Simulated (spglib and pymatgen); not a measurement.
**Ca5P8 structure problem**

Data:

```xyz
13
Lattice="3.4573 -5.9506 0.0000 3.4573 5.9506 0.0000 -2.3346 0.0000 7.1231" Properties=species:S:1:pos:R:3 pbc="T T T"
Ca     2.2900     0.0000     3.5615
Ca     2.2900    -3.8633     3.5615
Ca     2.2900     3.8633     3.5615
Ca     3.4573     1.9680     0.0000
Ca     3.4573    -1.9680     0.0000
P     -0.2436     0.0000     5.3987
P      4.8236     0.0000     1.7244
P      3.5435     1.8087     5.4160
P      1.0365    -1.8087     1.7071
P      1.0365     1.8087     1.7071
P      3.5435    -1.8087     5.4160
P      4.5993     0.0000     5.9620
P     -0.0193     0.0000     1.1611
```

Task: What is the symmetry of this crystal? Give space group, standard cell and sites.

Result: Monoclinic, point group 2/m, Pearson symbol mS26; the primitive cell holds 13 atoms. Sites, in one of the equivalent choices of origin:

Space group C2/m (No. 12); a = 6.9146 Å, b = 11.9011 Å, c = 7.4959 Å, α = γ = 90.00°, β = 108.15°

| atom | site | symmetry | x | y | z |
|---|---|---|---|---|---|
| Ca | 2d | 2/m | 0.0000 | 0.5000 | 0.5000 |
| Ca | 4h | 2 | 0.5000 | 0.3246 | 0.5000 |
| Ca | 4g | 2 | 0.0000 | 0.3346 | 0.0000 |
| P | 4i | m | 0.2207 | 0.0000 | 0.7579 |
| P | 8j | 1 | 0.2308 | 0.1520 | 0.2397 |
| P | 4i | m | 0.0522 | 0.0000 | 0.1630 |

Coordinates from mp-28879 of the Materials Project (computed, not measured). Analysis: spglib and pymatgen, 0.01 Å.
